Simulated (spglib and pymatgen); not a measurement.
# RbCrF6 in R-3

Space group R-3, hexagonal axes (No. 148); a = b = 7.415 Å, c = 7.409 Å, α = β = 90.00°, γ = 120.00°

| atom | site | symmetry | x | y | z |
|---|---|---|---|---|---|
| Rb | 3a | -3. | 0.0000 | 0.0000 | 0.0000 |
| Cr | 3b | -3. | 0.0000 | 0.0000 | 0.5000 |
| F | 18f | 1 | 0.2193 | 0.1557 | 0.3618 |

All Rb atoms are moved by 0.15 Å along [100], the rest is kept.

### Question
Give the symmetry of the changed crystal and its independent sites.

### Answer
Triclinic, point group 1 (order 1, from 6), Pearson symbol aP8. Geometry alone; nothing is said of energy. Sites in one of the equivalent settings:

Space group P1 (No. 1); a = 4.9422 Å, b = 4.9422 Å, c = 4.9422 Å, α = 97.21°, β = 97.21°, γ = 97.21°

```csv
atom,site,symmetry,x,y,z
Rb,1a,1,0.0202,0.9798,0.0000
Cr,1a,1,0.5000,0.5000,0.5000
F,1a,1,0.7019,0.7939,0.4189
F,1a,1,0.2981,0.2061,0.5811
F,1a,1,0.4189,0.7019,0.7939
F,1a,1,0.5811,0.2981,0.2061
F,1a,1,0.7939,0.4189,0.7019
F,1a,1,0.2061,0.5811,0.2981
```

Structure: Materials Project mp-554311, relaxed with DFT. Worked out with spglib and pymatgen to 0.01 Å.
